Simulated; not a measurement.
DFT, PBE, plane waves, the program's default PAW files: Na2HF4, atoms displaced (from the phase in space group 10, mp-37458) (HF4Na2), 7 atoms. Basis and mesh were picked for this test and aren't claimed converged.

```
Item                                                         Value
------------------------------  ----------------------------------
cell                            4.66, 3.50, 5.86 Å; 90, 110.7, 90°
distance to the nearest atom                        1.06 to 2.24 Å
task                                                  single point
k mesh                                                       6×6×4
hamiltonian.xc                                                 pbe
kind of files                                                  paw
scf.occupations.method                                 fermi_dirac
scf.occupations.width                                      0.05 eV
output.forces                                                 true
binding of workers (--pin)                                     off
k-point pools (--kpoint-pools)                                   1
memory maximum (--max-ram)                                    8GiB
accuracy                                          medium (default)
basis.precision                                     auto (default)
basis.xc_grid                                          2 (default)
scf.eigensolver.kind                                auto (default)
scf.convergence.dr2_threshold                      1e-07 (default)
scf.lower_state_search                             light (default)
k-points after symmetry                                         76
bands at the start                                              31
electrons                                                       47
plane waves at Γ                                              1749
cutoff (eV)                                                    420
FFT grid                                                  32×24×40
symmetry operations                                              1
```

One run each.

All on 4 threads. Base settings, kept where nothing else is said: scf.mixing.algorithm = auto (default), scf.mixing.preconditioner = auto (default), scf.algorithm = auto (default) (scf.mixing.beta, scf.mixing.ndim, scf.mixing.q_tf not set). The settings tried:…
- scf.mixing.algorithm = broyden, scf.mixing.beta = 1
- scf.mixing.preconditioner = kerker
- scf.mixing.algorithm = anderson
- scf.mixing.algorithm = msr1
- scf.mixing.algorithm = broyden, scf.mixing.preconditioner = kerker, scf.mixing.q_tf = 1.5 1/Å
- scf.mixing.preconditioner = resta
- scf.mixing.algorithm = broyden, scf.mixing.beta = 0.3
- scf.mixing.ndim = 16
- scf.mixing.algorithm = broyden, scf.mixing.preconditioner = none
- scf.mixing.preconditioner = none
- scf.mixing.algorithm = anderson, scf.mixing.ndim = 16
- scf.algorithm = direct_min
- scf.mixing.algorithm = anderson, scf.mixing.ndim = 1
- scf.mixing.preconditioner = kerker_dos
- scf.mixing.algorithm = broyden
- the base settings
- scf.mixing.algorithm = broyden, scf.mixing.beta = 0.1
- scf.mixing.algorithm = broyden, scf.mixing.beta = 0.7
- scf.mixing.preconditioner = ldos
- scf.mixing.ndim = 4
- scf.mixing.algorithm = broyden, scf.mixing.preconditioner = kerker, scf.mixing.q_tf = 0.5 1/Å
- scf.mixing.algorithm = anderson, scf.mixing.ndim = 4
- scf.mixing.preconditioner = local_kerker
- scf.mixing.algorithm = broyden, scf.mixing.preconditioner = kerker

Question: Name the extremes by SCF iterations (all cycles of the run, searches included): fewest, most, and any that don't converge.

Answer: Fewest SCF iterations (all cycles of the run, searches included), with those close behind: scf.algorithm = direct_min (6); scf.mixing.preconditioner = none (8); scf.mixing.preconditioner = local_kerker (8); scf.mixing.preconditioner = resta (8); scf.mixing.algorithm = broyden, scf.mixing.preconditioner = none (8); scf.mixing.algorithm = broyden, scf.mixing.preconditioner = kerker, scf.mixing.q_tf = 0.5 1/Å (8); scf.mixing.algorithm = broyden, scf.mixing.preconditioner = kerker, scf.mixing.q_tf = 1.5 1/Å (9). Most among those that reach the base run's result: scf.mixing.algorithm = anderson, scf.mixing.ndim = 1 (37). All converged.

| setting | SCF iterations (all cycles of the run, searches included) | applications of H to a band | end |
|---|---|---|---|
| scf.algorithm = direct_min | 6 | 109855 | converged |
| scf.mixing.preconditioner = none | 8 | 38991 | converged |
| scf.mixing.preconditioner = local_kerker | 8 | 39598 | converged |
| scf.mixing.preconditioner = resta | 8 | 38991 | converged |
| scf.mixing.algorithm = broyden, scf.mixing.preconditioner = none | 8 | 38615 | converged |
| scf.mixing.algorithm = broyden, scf.mixing.preconditioner = kerker, scf.mixing.q_tf = 0.5 1/Å | 8 | 37494 | converged |
| scf.mixing.algorithm = broyden, scf.mixing.preconditioner = kerker, scf.mixing.q_tf = 1.5 1/Å | 9 | 39368 | converged |
| scf.mixing.preconditioner = kerker | 11 | 50393 | converged |
| scf.mixing.algorithm = broyden, scf.mixing.preconditioner = kerker | 11 | 44224 | converged |
| the base settings | 12 | 52595 | converged |
| scf.mixing.algorithm = msr1 | 12 | 52595 | converged |
| scf.mixing.algorithm = broyden | 12 | 54190 | converged |
| scf.mixing.algorithm = anderson | 12 | 53868 | converged |
| scf.mixing.preconditioner = ldos | 12 | 52595 | converged |
| scf.mixing.algorithm = broyden, scf.mixing.beta = 0.7 | 12 | 47191 | converged |
| scf.mixing.algorithm = broyden, scf.mixing.beta = 1 | 12 | 54190 | converged |
| scf.mixing.algorithm = anderson, scf.mixing.ndim = 16 | 12 | 53906 | converged |
| scf.mixing.ndim = 16 | 12 | 52490 | converged |
| scf.mixing.preconditioner = kerker_dos | 13 | 52450 | converged |
| scf.mixing.algorithm = broyden, scf.mixing.beta = 0.3 | 14 | 55694 | converged |
| scf.mixing.ndim = 4 | 15 | 60189 | converged |
| scf.mixing.algorithm = anderson, scf.mixing.ndim = 4 | 17 | 75314 | converged |
| scf.mixing.algorithm = broyden, scf.mixing.beta = 0.1 | 21 | 75325 | converged |
| scf.mixing.algorithm = anderson, scf.mixing.ndim = 1 | 37 | 299189 | converged |

An iteration's cost differs between solvers, so these counts don't give the time.

Keys are those of the program.
